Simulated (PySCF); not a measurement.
Gas-phase reaction: 2 N + Si(NH2)4 → HSiNH2 + 5 NH

Energies from PySCF, thermal terms from the rigid-rotor harmonic-oscillator model, ideal gas at 1 bar. † marks an energy on the PBE0/def2-TZVP geometry and frequencies; other levels use their own. MP2 freezes the core. 6-31G* has spherical d functions here. Open shells (unrestricted): N (multiplicity 4), NH (multiplicity 3); the rest are closed-shell singlets. B3LYP is the form with VWN-RPA correlation. Si(NH2)4, HSiNH2: computed as isolated molecules; such fragments, hydroxides, amides, oligomers or adducts are transient or little studied in the gas. MP2 isn't extrapolated to the basis-set limit.

MP2/def2-TZVPP† gives ΔH°(298 K) = 1408 kJ.

Task: What do PBE/def2-TZVP†, PBE/def2-SVP, B3LYP/6-31G* give?

Result: PBE/def2-TZVP†: 1260 kJ; PBE/def2-SVP: 1249 kJ; B3LYP/6-31G*: 1169 kJ. For scale, ΔH°(298 K) is 1408 kJ at this level, 1305 kJ at ωB97M-V/def2-TZVP†, and runs from 914 to 1547 kJ over the 18 levels computed.
